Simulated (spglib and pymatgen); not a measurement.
```yaml
crystal:
  lattice:
    - [5.88969, 0.00000, 0.00000]
    - [0.00000, 6.07216, 0.00000]
    - [-1.41348, 0.00000, 5.64312]
  atoms:
    - { symbol: Li, position: [0.33445, 0.13249, 0.81829] }
    - { symbol: Li, position: [0.66555, 0.86751, 0.18171] }
    - { symbol: Li, position: [0.66555, 0.63249, 0.68171] }
    - { symbol: Li, position: [0.33445, 0.36751, 0.31829] }
    - { symbol: Ce, position: [0.79865, 0.07250, 0.69503] }
    - { symbol: Ce, position: [0.20135, 0.92750, 0.30497] }
    - { symbol: Ce, position: [0.20135, 0.57250, 0.80497] }
    - { symbol: Ce, position: [0.79865, 0.42750, 0.19503] }
    - { symbol: O, position: [0.08959, 0.24690, 0.01352] }
    - { symbol: O, position: [0.91041, 0.75310, 0.98648] }
    - { symbol: O, position: [0.91041, 0.74690, 0.48648] }
    - { symbol: O, position: [0.08959, 0.25310, 0.51352] }
    - { symbol: O, position: [0.56671, 0.13727, 0.30634] }
    - { symbol: O, position: [0.43329, 0.86273, 0.69366] }
    - { symbol: O, position: [0.43329, 0.63727, 0.19366] }
    - { symbol: O, position: [0.56671, 0.36273, 0.80634] }
```

Task: Give it as an XYZ file.

Result: 
```xyz
16
Lattice="5.8897 0.0000 0.0000 0.0000 6.0722 0.0000 -1.4135 0.0000 5.6431" Properties=species:S:1:pos:R:3 pbc="T T T"
Li     0.8132     0.8045     4.6177
Li     3.6630     5.2677     1.0254
Li     2.9563     3.8406     3.8470
Li     1.5199     2.2316     1.7961
Ce     3.7214     0.4402     3.9221
Ce     0.7548     5.6319     1.7210
Ce     0.0481     3.4763     4.5425
Ce     4.4281     2.5958     1.1006
O      0.5085     1.4992     0.0763
O      3.9677     4.5729     5.5668
O      4.6744     4.5353     2.7453
O     -0.1982     1.5369     2.8979
O      2.9047     0.8335     1.7287
O      1.5715     5.2386     3.9144
O      2.2782     3.8696     1.0928
O      2.1980     2.2026     4.5503
```

Structure: Materials Project mp-8412, relaxed with DFT. Worked out with spglib and pymatgen to 0.01 Å.
